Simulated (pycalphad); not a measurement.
## Effect of Sn content in Al-Sn

CALPHAD calculation (pycalphad, COST 507 light-alloy database (1999)), 1 atm. The data set is of 1999 and partly superseded. Amounts are mole fractions of atoms.

```
alloy           liquidus (°C)  first solid  solidus (°C)          phases at 127 °C
--------------  -------------  -----------  ------------  ------------------------
Al-7Sn (at.%)             625       FCC_A1           229  FCC_A1 0.93, BCT_A5 0.07
Al-28Sn (at.%)            591       FCC_A1           229  FCC_A1 0.72, BCT_A5 0.28
Al-56Sn (at.%)            559       FCC_A1           229  BCT_A5 0.56, FCC_A1 0.44
```

FCC_A1 is fcc; BCT_A5 is bct (Sn).
